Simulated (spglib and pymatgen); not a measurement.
**ErBe13: one structure**

Space group Fm-3c (No. 226); a = b = c = 10.1674 Å, α = β = γ = 90.00°

```csv
atom,site,symmetry,x,y,z
Er,8a,432,0.2500,0.2500,0.2500
Be,8b,m-3.,0.0000,0.0000,0.0000
Be,96i,m..,0.0000,0.1139,0.1764
```

Primitive lattice vectors (Å):
```
0.0000  5.0837  5.0837
5.0837  0.0000  5.0837
5.0837  5.0837  0.0000
```

Task: Give the reciprocal lattice vectors (with 2π) and the volume of the Brillouin zone.

Result: rows in 1/Å:
```
-0.6180   0.6180   0.6180
 0.6180  -0.6180   0.6180
 0.6180   0.6180  -0.6180
```

Zone volume 0.9440 Å⁻³.

Task: How many irreducible k-points remain of a Γ-centred 4×4×4 mesh, with time reversal?

Result: 8 of 64.

The structure is the DFT-relaxed one (GGA, GGA+U or r2SCAN) of Materials Project entry mp-1193092. Analysis: spglib and pymatgen, 0.01 Å.
